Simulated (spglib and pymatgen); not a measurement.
## La(SiPt)2 in I4/mmm

Space group I4/mmm (No. 139); a = b = 4.305 Å, c = 10.003 Å, α = β = γ = 90.00°

```
atom  site  symmetry       x       y       z
----  ----  --------  ------  ------  ------
La      2a     4/mmm  0.0000  0.0000  0.0000
Si      4e       4mm  0.0000  0.0000  0.3772
Pt      4d      -4m2  0.0000  0.5000  0.2500
```

### Question
List all atoms of the conventional cell.

### Answer
10 atoms, in fractional coordinates:

```tsv
atom	x	y	z
La	0.0000	0.0000	0.0000
La	0.5000	0.5000	0.5000
Si	0.0000	0.0000	0.3772
Si	0.0000	0.0000	0.6228
Si	0.5000	0.5000	0.1228
Si	0.5000	0.5000	0.8772
Pt	0.0000	0.5000	0.2500
Pt	0.0000	0.5000	0.7500
Pt	0.5000	0.0000	0.2500
Pt	0.5000	0.0000	0.7500
```

Structure: Materials Project mp-4176, relaxed with DFT. Worked out with spglib and pymatgen to 0.01 Å.
